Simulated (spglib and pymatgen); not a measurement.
Ca(FeP)$_{2}$ in I4/mmm

Space group I4/mmm (No. 139); a = b = 3.7963 Å, c = 9.9780 Å, α = β = γ = 90.00°

```csv
atom,site,symmetry,x,y,z
Ca,2a,4/mmm,0.0000,0.0000,0.0000
Fe,4d,-4m2,0.0000,0.5000,0.2500
P,4e,4mm,0.0000,0.0000,0.3564
```

Question: Do the factor-group analysis of the Γ-point phonons.

Answer: Point group 4/mmm, 5 atoms in the primitive cell, 15 modes. Γ = A1g + B1g + 2Eg + 3A2u + 3Eu. Acoustic: A2u + Eu. IR active: 2A2u + 2Eu. Raman active: A1g + B1g + 2Eg. Silent: none. (Labels as in phonopy's character tables, standard setting.)

Coordinates from mp-5597 of the Materials Project (computed, not measured). (spglib and pymatgen; tolerance 0.01 Å.)
